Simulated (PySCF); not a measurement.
Gas-phase reaction: 2 CF + 2 F = C₂F₄

Computed with PySCF (xtb for GFN2) and rigid-rotor harmonic-oscillator thermochemistry at 1 bar. 'Table' is the NASA 1993 thermochemical table (part measured, part estimated). After a fit of one offset per element over all species, the range-separated, M06-2X, PBE0/def2-QZVP and CCSD(T)/def2-TZVPP enthalpies, where run, lie to one side of the table for CF (-15 kJ/mol), C₂F₄ (-34 kJ/mol): a fault of the table's entry, another state or a shared error of the levels is possible; this was not checked at source. † marks an energy on the PBE0/def2-TZVP geometry and frequencies; other levels use their own. 6-31G* has spherical d functions here. Open shells (unrestricted): CF (multiplicity 2, electronic degeneracy 4), F (multiplicity 2, electronic degeneracy 6); the rest are closed-shell singlets. GFN2 has no spin-polarisation term. Spin-orbit splitting is ignored; it lowers the true energy and changes the entropy of CF, F. B3LYP is the form with VWN-RPA correlation. The harmonic model lacks anharmonicity and excited electronic states, which grow with temperature; levels with a mode under 35 cm⁻¹ are left out. The table's entry may be an old estimate for CF, C₂F₄ (not checked at source).

log10 K (1 bar standard state):

```json
[
 {"T (K)": "500", "table": "115.4", "B3LYP/def2-TZVP†": "111.6", "BLYP/def2-TZVP†": "112.5", "GFN2-xTB": "142.5", "HF/6-31G*": "67.8"},
 {"T (K)": "600", "table": "92.3", "B3LYP/def2-TZVP†": "89.0", "BLYP/def2-TZVP†": "89.8", "GFN2-xTB": "114.9", "HF/6-31G*": "52.5"},
 {"T (K)": "800", "table": "63.3", "B3LYP/def2-TZVP†": "60.8", "BLYP/def2-TZVP†": "61.4", "GFN2-xTB": "80.3", "HF/6-31G*": "33.3"},
 {"T (K)": "1000", "table": "45.9", "B3LYP/def2-TZVP†": "43.9", "BLYP/def2-TZVP†": "44.3", "GFN2-xTB": "59.6", "HF/6-31G*": "21.8"},
 {"T (K)": "1800", "table": "15.1", "B3LYP/def2-TZVP†": "13.9", "BLYP/def2-TZVP†": "14.2", "GFN2-xTB": "22.9", "HF/6-31G*": "1.5"}
]
```
Ten kJ in ΔG° is worth 1.04 decades in K at 500 K and 0.29 at 1800 K.
